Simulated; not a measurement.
## Input and output of a self-consistent single point for PbCClO2 (P1, 10 atoms in the cell) (unnamed code)

Computed with PBEsol, default PAW files made with PBE (plane waves; the unnamed code).

The input file:

Input for the unnamed code:
```yaml
crystal:
  lattice:
    - [2.97055000, -2.93570000, 0.00000000]
    - [2.97055000, 2.93570000, 0.00000000]
    - [-0.85910800, 0.00000000, 9.38194800]
  atoms:
    - { symbol: C, position_ang: [2.52686081, 0.81850545, 4.70788965] }
    - { symbol: C, position_ang: [2.54139577, -0.78266056, 4.65374643] }
    - { symbol: Cl, position_ang: [1.52265633, 0.01521867, 1.09634630] }
    - { symbol: Cl, position_ang: [3.54906394, -0.01013697, 8.28329374] }
    - { symbol: O, position_ang: [2.97364474, 1.35721521, 3.63303740] }
    - { symbol: O, position_ang: [2.12018494, 1.33524150, 5.74196796] }
    - { symbol: O, position_ang: [2.10499778, -1.35755575, 5.73929411] }
    - { symbol: O, position_ang: [2.97059066, -1.35228617, 3.64832059] }
    - { symbol: Pb, position_ang: [4.39923392, -0.00036990, 2.09779419] }
    - { symbol: Pb, position_ang: [0.70134088, -0.02316854, 7.30804025] }
basis:
  ecutwfc: 420.0
kpoints:
  mp_grid:
    grid: [6, 6, 3]
hamiltonian:
  xc: pbesol
  pseudopotentials:
    kind: paw
scf:
  occupations:
    method: fermi_dirac
    width: 0.05
output:
  forces: true
  eigenvalues: true
  stress: true
```

The program printed (abridged):

```
WARN dft: RAYON_NUM_THREADS=1 ignored (pool sized by the plan → 1); use --threads N
Pseudopotentials: kind: paw
Pseudopotential: C, paw, valence charge 4
Pseudopotential: Cl, paw, valence charge 7
Pseudopotential: O, paw, valence charge 6
Pseudopotential: Pb, paw, valence charge 14
Crystal: 10 atoms, lattice volume = 163.633 Å³
Basis set: ecut = 420 eV, 3169 PW (Γ), exchange–correlation on 60×60×128 points (8 copies of the dense FFT grid, shifted against one another)
Bands: 47, of which v1, the nominal top of the filled ones, is band 37 counted from 1 (36 counted from 0)
Symmetry: 1 space group operations
Space group: P1 (ITA 1), of the structure as read, at distance tolerance 5.5e-5 Å
k-points: 56 of 108 (time reversal used)
PAW frozen core: C, regenerated for the run's functional, and the local potential with it
PAW frozen core: Cl, regenerated for the run's functional, and the local potential with it
PAW frozen core: O, regenerated for the run's functional, and the local potential with it
PAW frozen core: Pb, regenerated for the run's functional, and the local potential with it
Initial density: superposition of atomic densities (neutral atoms: chi_scale 0, normalization atom), corrected by the library's trained network
Initial wavefunctions: pseudopotential atomic-orbital guess
Eigensolver: davidson
Functional: x = pbesol(κ = 0.804, μ = 0.12345679012345678), c = pbesol(β = 0.046)
SCF iter   1: F=—  HF=-28370.113212 eV  |F-HF|=—  |Δ(HF+E_count)|=         —  Δρ=8.97e-3  dr2=1.21e-1  ethr=1.77e-3  ⟨swp⟩=8.6  Hψ=12985  notcnv=0  defer=52
all-band conjugate gradients solve this SCF's bands
preconditioner: auto → Resta (q_TF=auto, 2.390 Å⁻¹)
SCF iter   2: F=—  HF=-28370.082871 eV  |F-HF|=—  |Δ(HF+E_count)|=   3.03e-2  Δρ=2.44e-3  dr2=1.01e-2  ethr=1.64e-4  ⟨swp⟩=2.0  Hψ=5508  notcnv=0  defer=108
SCF iter   3: F=—  HF=-28370.081497 eV  |F-HF|=—  |Δ(HF+E_count)|=   1.37e-3  Δρ=1.03e-3  dr2=1.64e-3  ethr=1.37e-5  ⟨swp⟩=2.0  Hψ=4586  notcnv=0  defer=108
SCF iter   4: F=—  HF=-28370.081655 eV  |F-HF|=—  |Δ(HF+E_count)|=   1.58e-4  Δρ=3.59e-4  dr2=1.40e-4  ethr=2.22e-6  ⟨swp⟩=2.1  Hψ=3585  notcnv=0  defer=108
SCF iter   5: F=—  HF=-28370.081771 eV  |F-HF|=—  |Δ(HF+E_count)|=   1.16e-4  Δρ=2.33e-4  dr2=7.34e-5  ethr=1.90e-7  ⟨swp⟩=2.0  Hψ=4588  notcnv=0  defer=108
SCF iter   6: F=—  HF=-28370.081717 eV  |F-HF|=—  |Δ(HF+E_count)|=   5.40e-5  Δρ=5.12e-5  dr2=3.24e-6  ethr=9.92e-8  ⟨swp⟩=2.0  Hψ=4537  notcnv=0  defer=108
SCF iter   7: F=—  HF=-28370.081721 eV  |F-HF|=—  |Δ(HF+E_count)|=   3.62e-6  Δρ=1.63e-5  dr2=4.49e-7  ethr=4.37e-9  ⟨swp⟩=2.5  Hψ=4116  notcnv=0  defer=108
SCF iter   8: F=—  HF=-28370.081721 eV  |F-HF|=—  |Δ(HF+E_count)|=   5.03e-7  Δρ=1.13e-5  dr2=2.04e-7  ethr=1.35e-10  ⟨swp⟩=12.1  Hψ=13857  notcnv=0
SCF iter   9: F=-28370.081721 eV  HF=-28370.081721 eV  |F-HF|=7.86e-10  |Δ(HF+E_count)|=   4.92e-8  Δρ=4.15e-6  dr2=3.02e-8  ethr=1.35e-10  ⟨swp⟩=5.1  Hψ=9999  notcnv=0
SCF 1 converged in 9 iterations: F = -28370.081721 eV  dr2 = 3.02e-8
SCF converged after 9 iterations
Free energy (F): -28370.081721 eV
Harris-Foulkes:  -28370.081721 eV  (|F-HF|=7.86e-10)
Internal energy: -28370.081721 eV  (E = F + TS)
E sigma→0 (E₀):  -28370.081721 eV
Fermi energy:    6.713629 eV
--- Per-component energies (eV) ---
  E_band       = -291.985567
  E_kinetic    = 1768.703277
  E_local      = -5103.713418  (includes V_loc(G=0)·N_el)
  E_nonlocal   = 1011.432694
  E_hartree    = 1918.039993
  E_xc         = -1032.812067
  E_vxc        = -994.746349  (∫ρ·V_xc dr)
  E_paw        = -22588.384100  (= ΣΔE_a)
  E_vpaw       = -809.755097  (= ΣTr[D̂ρ^β])
  E_aug_tail   = 0.010164  (compensation charges beyond the density's cutoff)
  E_ewald      = -4343.822714
  E_core_change = 0.464450  (= ΣΔE_core)
  E_smearing   = -0.000000  (= −TS)
  E_closure    = 0.000000  (closes the sum)
  Σ components = -28370.081721   (vs F -28370.081721, Δ=0.00e0)
--- Forces (eV/Å), atoms counted from 1 ---
  atom   1  C      0.98611775    -2.04671372    -2.29705514
  atom   2  C     -1.08183203     0.73054653     2.86354481
  atom   3  Cl    -0.00625498    -0.02384699    -0.04443681
  atom   4  Cl     0.01676623     0.02918858     0.08286367
  atom   5  O     -0.45022614     0.23549114     1.01754857
  atom   6  O     -0.41710636     1.11729529     0.87602146
  atom   7  O      0.59799176     0.52088468    -1.60728947
  atom   8  O      0.33892403    -0.54470618    -0.74925838
  atom   9  Pb     0.00027111    -0.00412674    -0.13656335
  atom  10  Pb     0.01534011    -0.01402213    -0.00532085
  max |Σ_I F_I| component: 5.45e-5 eV/Å
--- Stress (GPa, compression-positive) ---
       -0.995207      -0.319688       0.315312
       -0.319687      -0.810643       1.975542
        0.315313       1.975545      -1.529697
  P = ⅓ Tr σ = -1.1118 GPa (-11.118 kbar)
  The stress holds the Pulay correction. Without it, at fixed plane waves, as pw.x and ABINIT print it: P = -1.5056 GPa
--- Band table (eV; the first three rows and the last of 56) ---
  k-point 0: bands = ["-16.7188", "-15.6714", "-14.2247", "-13.5440", "-10.1754", "-10.1657", "-10.1438", "-10.1346", "-10.1220", "-10.1179", "-10.0997", "-10.0945", "-10.0791", "-10.0560", "-8.5055", "-7.9589", "-4.7512", "-2.6305", "-2.4993", [...]
  k-point 1: bands = ["-16.7188", "-15.6714", "-14.2249", "-13.5440", "-10.1744", "-10.1668", "-10.1441", "-10.1316", "-10.1244", "-10.1187", "-10.0989", "-10.0951", "-10.0785", "-10.0562", "-8.4924", "-7.9717", "-4.7657", "-2.7342", "-2.3494", [...]
  k-point 2: bands = ["-16.6819", "-15.7000", "-14.2268", "-13.5531", "-10.1669", "-10.1632", "-10.1404", "-10.1323", "-10.1222", "-10.1157", "-10.0999", "-10.0957", "-10.0754", "-10.0556", "-8.4342", "-7.9523", "-4.7205", "-2.7201", "-2.3968", [...]
  k-point 55: bands = ["-16.3941", "-15.9450", "-14.1877", "-13.6116", "-10.2309", "-10.2055", "-10.1275", "-10.1176", "-10.0970", "-10.0939", "-10.0844", "-10.0739", "-10.0491", "-10.0285", "-7.8842", "-7.8717", "-4.8636", "-2.5423", "-2.2775", [...]
```

The run converged in 9 iterations.

The starting cell comes from a database of published, mostly measured structures (it also holds non-ambient and calculated ones), without a prior relaxation at this level. Its atoms were displaced at random from the sites of space group no. 12. Spin-orbit coupling is off. Forces in this geometry exceed 1 eV/Å. The unnamed code's pressure includes its estimate of the finite-basis (Pulay) stress.
